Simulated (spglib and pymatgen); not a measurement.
# Tb(NbSn)$_{6}$ structure problem

```
Tb(NbSn)6
1.0
    5.80251     0.00000     0.00000
   -2.90125     5.02512     0.00000
    0.00000     0.00000     9.58681
Tb Nb Sn
1 6 6
Cartesian
  0.00000   0.00000   0.00000
  1.45063   2.51256   7.19155
  1.45063   2.51256   2.39526
 -1.45063   2.51256   7.19155
 -1.45063   2.51256   2.39526
  2.90125   0.00000   7.19155
  2.90125   0.00000   2.39526
  0.00000   3.35008   4.79340
  2.90125   1.67504   4.79340
  0.00000   3.35008   0.00000
  2.90125   1.67504   0.00000
  0.00000   0.00000   6.43217
  0.00000   0.00000   3.15464
```

Question: Give the reciprocal lattice vectors (with 2π) and the volume of the Brillouin zone.

Answer: rows in 1/Å:
```
1.0828  0.6252  0.0000
0.0000  1.2504  0.0000
0.0000  0.0000  0.6554
```

Zone volume 0.8874 Å⁻³.

Question: Reduce the Γ-centred 7×7×4 Monkhorst–Pack mesh by symmetry and time reversal: how many points are left?

Answer: 24 of 196.

Structure: Materials Project mp-1104137, relaxed with DFT. Analysis: spglib and pymatgen, 0.01 Å.
